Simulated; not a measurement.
**1T-PbTe2 monolayer in a perpendicular field**

Wanted: the out-of-plane response of the 1T-PbTe2 monolayer. A positive field points along +c.

Main program and level: unnamed code; plane-wave DFT, PBE-D3(BJ), built-in PAW (set soft_1); PAW set soft_1.

Report form: the programs' logs are mostly left out.

### 1. The structure

The cell holds 3 atoms: 2 Te and 1 Pb. Cell: a = 3.875 Å, b = 3.875 Å, c = 37.173 Å, α = 90.0°, β = 90.0°, γ = 120.0°. Vacuum lies along c.

### 2. Relaxing the slab

The starting cell is a guess, so the in-plane lattice and the atoms are relaxed first, with the slab cut off from its images along the normal.

The input, input.yaml:

```yaml
crystal:
  lattice:
    - [3.875042, 0.0, 0.0]
    - [-1.937521, 3.3558848127, 0.0]
    - [0.0, 0.0, 37.1727701923]
  atoms:
    - { symbol: Te, position: [0.6666666667, 0.3333333333, 0.4586690718] }
    - { symbol: Pb, position: [0.0, 0.0, 0.5] }
    - { symbol: Te, position: [0.3333333333, 0.6666666667, 0.5413309282] }
  periodic: [true, true, false]
kpoints:
  mp_grid: { grid: [12, 12, 1] }
hamiltonian:
  xc: pbe
  dispersion: d3bj
  pseudopotentials: { kind: paw, paw: { folder: soft_1 } }
scf:
  occupations: { method: fermi_dirac, width: 0.05 }
  convergence: { dr2_threshold: 1.0e-09 }
relax:
  f_tol: 0.004
  max_steps: 90
  cell: {}
output:
  write_potential: true
  write_density: true
  volumetric_format: npy
```

Command:

```bash
> dft run input.yaml --threads 2 --pin off --max-ram 3072MiB --backend cpu --events-out ev --progress --plain --runs-dir out
```

The job ended after 69 s (2 threads of Intel Xeon Platinum 8488C (Sapphire Rapids), shared host; peak memory 0.82 GiB; 2.2 min of CPU time).

Relaxation path:

```csv
step,energy less that of the first step (eV),largest force component (eV/Å),volume (Å³)
1,0.0000,5.1160,483.40
2,-1.5930,2.2600,491.32
3,-2.1699,0.7986,515.72
4,-2.2887,0.2563,534.11
5,-2.3055,0.0110,540.16
6,-2.3068,0.0216,537.09
7,-2.3081,0.0299,534.68
8,-2.3206,0.0576,521.52
9,-2.3407,0.0704,495.64
10,-2.3451,0.0376,482.92
11,-2.3455,0.0059,484.36
12,-2.3455,0.0006,485.25
13*,-2.3456,0.0006,485.25
```

Relaxation steps marked * repeat the geometry before them on a plane-wave basis chosen anew for their cell, so energy and pressure can jump there.

The run keeps the 12 symmetry operations that it works with, so distortions that break them were not tested.

```csv
cell as run,before,after,change
a (Å),3.875,3.882,+0.2 %
b (Å),3.875,3.882,+0.2 %
```

The atoms that moved most (Å, along periodic axes as changes of fractional coordinates times the final cell, across vacuum about the mean position):

```csv
atom,dx,dy,dz,length
Te1,0.000,0.000,-0.650,0.650
Te3,0.000,0.000,0.650,0.650
```

The relaxed structure:

```xyz
3
Lattice="3.8824 0.0000 0.0000 -1.9412 3.3623 0.0000 0.0000 0.0000 37.1728" Properties=species:S:1:pos:R:3
Te    1.9412    1.1208   16.3996
Pb    0.0000    0.0000   18.5864
Te    0.0000    2.2415   20.7731
```

Numbers from this step:

- energy at zero smearing: -25869.4697 eV

The lattice constant a goes from 3.875 to 3.882 Å.

### 3. Atoms held, field 0

A sawtooth potential applies the field, turning back in the middle of the vacuum. With the dipole correction the typed value is the field outside the slab. The induced dipole is small, so the SCF threshold is tight.

The cell differs from the one that the last finished run ended in (c 37.173 → 22.374 Å).

The input, input.yaml:

```yaml
crystal:
  lattice:
    - [3.8824449684, 0.0, 0.0]
    - [-1.9412224842, 3.3622959714, 0.0]
    - [0.0, 0.0, 22.3735238697]
  atoms:
    - { symbol: Te, position: [0.6666666667, 0.3333333333, 0.402261175] }
    - { symbol: Pb, position: [0.0, 0.0, 0.5] }
    - { symbol: Te, position: [0.3333333333, 0.6666666667, 0.597738825] }
kpoints:
  mp_grid: { grid: [12, 12, 1] }
  band_path:
    path: [[0, 0, 0], [0.5, 0, 0], [0.33333333, 0.33333333, 0], [0, 0, 0]]
    npoints: 16
hamiltonian:
  xc: pbe
  dispersion: d3bj
  pseudopotentials: { kind: paw, paw: { folder: soft_1 } }
scf:
  occupations: { method: fermi_dirac, width: 0.02585 }
  convergence: { dr2_threshold: 1.0e-10 }
efield:
  axis: 3
  dipole_correction: true
  ramp_position: 0.97
  ramp_width: 0.06
  amplitude: 0
output:
  dos: { projected: true, e_range: [-6, 5] }
  write_potential: true
  write_density: true
  volumetric_format: npy
  elf: true
```

Run time: 12 s. Hardware: 2 threads; peak memory 0.64 GiB.

This step gave:

| Property | Result |
| --- | --- |
| energy at zero smearing | -25869.4730 eV |
| work function, upper face | 5.105 eV |
| dipole along the normal | 5.99e-6 e·Å |

Running mean over a fixed 2.5 Å (it still follows the layers) of the planar mean; the ramp of the sawtooth is left out. Table of electron's electrostatic potential energy less the Fermi level by z:

z (Å), electron's electrostatic potential energy less the Fermi level (eV) and a bar from the least value:
```
      3.0       5.11 ##############################
      3.5       5.11 ##############################
      4.0       5.11 ##############################
      4.5       5.10 ##############################
      5.0       5.10 ##############################
      5.5       5.09 ##############################
      6.0       5.05 ##############################
      6.5       4.86 #############################
      7.0       4.10 ###########################
      7.5       2.32 ######################
      8.0       0.47 #################
      8.5      -1.38 ###########
      9.0      -2.44 ########
      9.5      -3.64 #####
     10.0      -4.61 ##
     10.5      -5.31 
     11.0      -4.94 #
     11.5      -5.09 #
     12.0      -5.21 
     12.5      -4.39 ###
     13.0      -3.32 ######
     13.5      -2.20 #########
     14.0      -0.96 #############
     14.5       0.95 ##################
     15.0       2.80 #######################
     15.5       4.41 ############################
     16.0       4.93 ##############################
     16.5       5.06 ##############################
     17.0       5.10 ##############################
     17.5       5.10 ##############################
     18.0       5.10 ##############################
     18.5       5.11 ##############################
     19.0       5.11 ##############################
```

The density of states has structure finer than the step of the table below, so its rows give means over 0.2 eV, whole bins alone (the curve runs from -6 to 1.99 eV). Peaks (eV: height): -2.75: 8.27, -2.33: 3.81, -2.06: 2.69, -1.84: 3.93, -1.67: 5.18, -0.38: 4.33, -0.24: 5.12.

Table of density of states by energy, zero at the Fermi level; means over each step:

```csv
energy (eV),density of states (states/eV a cell)
-4.4,0
-4.2,0.331
-4.0,1.16
-3.8,1.27
-3.6,1.66
-3.4,1.04
-3.2,0.752
-3.0,1.57
-2.8,4.60
-2.6,2.56
-2.4,3.35
-2.2,1.98
-2.0,1.84
-1.8,2.95
-1.6,4.20
-1.4,2.50
-1.2,2.31
-1.0,2.29
-0.8,2.01
-0.6,2.28
-0.4,3.70
-0.2,3.90
0.0,2.92
0.2,2.24
0.4,2.29
0.6,1.91
0.8,1.73
1.0,0.263
1.2,0
```

Projected DOS per atom over height of the atomic layer and energy from the Fermi level. Layers: Te Pb Te from below.

Ten even steps from '0' (0.00 states/eV) to '9' (1.64 states/eV), each cell a mean:
```
000
000
000
414
616
717
929
515
616
828
727
525
747
656
111
333
222
000
000
000
000
000
```
Columns: height of the atomic layer (Å) from 9 to 13.4; rows upwards: energy from the Fermi level (eV) from -5.96 to 1.96.

The electronic bands at the labelled points (eV, zero at the Fermi level):

```csv
point,band 20,band 21,band 22,band 23,band 24,band 25,band 26,band 27
Γ,0.23,0.67,0.67,0.97,0.97,3.80,4.43,4.43
halfway,-2.23,-1.44,-0.31,0.22,0.45,2.69,4.40,4.45
M,-2.80,-2.10,-0.98,-0.48,0.00,2.23,3.27,4.04
halfway,-2.72,-2.45,-1.63,-1.08,-0.23,2.42,3.07,4.05
K,-3.19,-3.19,-1.44,-1.44,-0.81,2.65,2.65,4.00
halfway,-2.36,-1.81,-0.97,-0.40,0.58,3.04,3.32,4.85
Γ,0.23,0.67,0.67,0.97,0.97,3.80,4.43,4.43
```

ELF in the ca plane at fractional y = 0.000, with atoms of Pb within 0.2 Å of it. It is the smooth field of the valence electrons, not physical close to the nuclei.

Ten even steps from '0' (0.00) to '9' (0.70), each cell a mean:
```
00000000000000000111124520154211110000000000
00000000000000012344333554554334432100000000
00000000000000135788753455543567875310000000
00000000000001358998875333335788998631000000
00000000000001479998886311136888899741000000
00000000000001369998886322236888999741000000
00000000000000247898864344434688997521000000
00000000000000013566543456653356653210000000
00000000000000001122224542354222211000000000
00000000000000000011124510055211100000000000
```
Columns run along c (16.0 Å, from fractional 0.09 to 0.81 of the cell), rows up along a (3.9 Å). Atoms in or near the plane, at fractional coordinates: Pb at (0.50, 0.00).

Valence density in the ca plane at fractional y = 0.000, with atoms of Pb within 0.2 Å of it. It is the smooth field of the valence electrons, not physical close to the nuclei.

Ten steps, logarithmic in the rise over the least value, from '0' (0.0 e/Å³) to '9' (7.5 e/Å³), each cell a mean:
```
00000000000000000011124689974211100000000000
00000000000000000111123567753211110000000000
00000000000000001122222344432222211000000000
00000000000000001233322222222233321000000000
00000000000000001233332111112333321100000000
00000000000000001233332111112233321100000000
00000000000000001223322223322223221000000000
00000000000000000112222456542222211000000000
00000000000000000011123688863211110000000000
00000000000000000001124799974211100000000000
```
Columns run along c (16.0 Å, from fractional 0.09 to 0.81 of the cell), rows up along a (3.9 Å). Atoms in or near the plane, at fractional coordinates: Pb at (0.50, 0.00).

Electrostatic potential energy in the ca plane at fractional y = 0.000, with atoms of Pb within 0.2 Å of it. With pseudopotentials it is smooth inside the atoms' cores, unlike the true potential.

Ten even steps from '0' (-36 eV) to '9' (5 eV), each cell a mean:
```
99999999999999999999986000006899999999999999
99999999999999999999997400037899999999999999
99999999999999999998898765678988999999999999
99999999999999999887889988899887889999999999
99999999999999999877789999999877789999999999
99999999999999999877789999999877789999999999
99999999999999999988889887788888899999999999
99999999999999999999998631268999999999999999
99999999999999999999987200016899999999999999
99999999999999999999986000005899999999999999
```
Columns run along c (16.0 Å, from fractional 0.09 to 0.81 of the cell; values clipped at the 3rd and 97th percentile), rows up along a (3.9 Å). Atoms in or near the plane, at fractional coordinates: Pb at (0.50, 0.00).

The work function of the upper face is 5.11 eV.

### 4. Atoms held, field 0.1 V/Å

input.yaml: that of step 3 with these lines changed.

```diff
@@ -24,7 +24,6 @@
   dipole_correction: true
-  ramp_position: 0.97
-  ramp_width: 0.06
-  amplitude: 0
+  ramp_position: 0.9589
+  ramp_width: 0.0822
+  amplitude: 0.1
 output:
-  dos: { projected: true, e_range: [-6, 5] }
   write_potential: true
@@ -32,2 +31 @@
   volumetric_format: npy
-  elf: true
```

Elapsed: 10 s, on 2 threads; peak memory 0.57 GiB.

The dipole is 0.0510 e·Å.

### 5. Atoms held, field -0.1 V/Å

input.yaml: that of step 4 with these lines changed.

```diff
@@ -26,3 +26,3 @@
   ramp_width: 0.0822
-  amplitude: 0.1
+  amplitude: -0.1
 output:
```

It took 11 s on 2 threads; peak memory 0.56 GiB.

The dipole is -0.0510 e·Å.

### 6. Response, atoms held

This step: plane-wave DFT, PBE-D3(BJ), built-in PAW (set soft_1); response to a field along the normal, atoms held; PAW set soft_1.

The dipoles give the slope, and the difference of two potentials shows where the field is screened.

Numbers from this step:

```yaml
equivalent_conductor_thickness_p_eps_0ae: 7.070 Å
distance_between_the_outer_atoms: 4.374 Å
```

Table of dipole of the cell by applied field:

```csv
applied field (V/Å),dipole of the cell (e·Å)
-0.1000,-0.0510
0.0000,6.0e-6
0.1000,0.0510
```

Local field over the applied field, running mean. From the potentials at -0.1 and 0.1 V/Å; running mean over 2.5 Å. Local field over applied field against z:

```csv
z (Å),local field over applied field
4.5,0.997
5.0,0.993
5.5,0.979
6.0,0.945
6.5,0.869
7.0,0.735
7.5,0.562
8.0,0.383
8.5,0.217
9.0,0.0887
9.5,0.0238
10.0,0.00754
10.5,0.00477
11.0,8.5e-4
11.5,0.00171
12.0,0.00546
12.5,0.00933
13.0,0.0338
13.5,0.116
14.0,0.257
14.5,0.427
15.0,0.607
15.5,0.774
16.0,0.893
16.5,0.957
17.0,0.984
17.5,0.994
18.0,0.998
```

Electrons, planar mean, per unit field. The induced electron density by z:

```csv
z (Å),induced electron density (e/Å³ per V/Å)
4.5,1.1e-5
5.0,3.3e-5
5.5,9.6e-5
6.0,2.7e-4
6.5,7.0e-4
7.0,0.00163
7.5,0.00307
8.0,0.00335
8.5,0.00119
9.0,4.2e-4
9.5,4.7e-4
10.0,1.0e-4
10.5,-5.4e-4
11.0,-2.4e-4
11.5,3.7e-4
12.0,4.8e-4
12.5,-3.6e-4
13.0,-3.5e-4
13.5,-5.6e-4
14.0,-0.00170
14.5,-0.00357
15.0,-0.00271
15.5,-0.00133
16.0,-5.5e-4
16.5,-2.1e-4
17.0,-7.4e-5
17.5,-2.5e-5
18.0,-8.0e-6
```

By hand: between -0.1 and 0.1 V/Å the dipole changes by 0.1020 e·Å, a slope of 0.5101 e·Å²/V. A perfect conductor of thickness t has p = ε₀AEt, so t = 180.95 × 0.5101 / 13.054 = 7.07 Å (e/ε₀ = 180.95 V·Å, A in Å²).

The induced dipole is that of a conductor 7.07 Å thick.

### 7. What came out

| Item | Value |
| --- | --- |
| gap without field | none |
| work function, upper face | 5.11 eV |
| equivalent conductor thickness, atoms held | 7.07 Å |

What this shows: The induced dipole equals that of a perfect conductor 7.07 Å thick, while the outer atoms lie 4.37 Å apart. There is no gap over 0.03 eV, with or without the field. Spin-orbit coupling is left out, which matters for the bands of elements this heavy.

[Logs are printed without paths, hosts, clocks, repeated set-up lines and the standing remarks that a program may print on its own settings, such as how far it seeks lower states.]

[Hosts, paths, dates, database ids (printed as entryN), source tags and the programs' standing remarks are cut or masked in the printed files.]

[Maps of the electrostatic potential energy from the program leave out the sawtooth potential of an applied field or a dipole correction, so their vacuum need not be flat; planar profiles and work functions include it.]

[The density of states shown here was stored with 400 of the rows of the run's finer table, so its peaks can read low, often by over a quarter, or be missed, and its means over a window can be off by a tenth or more.]
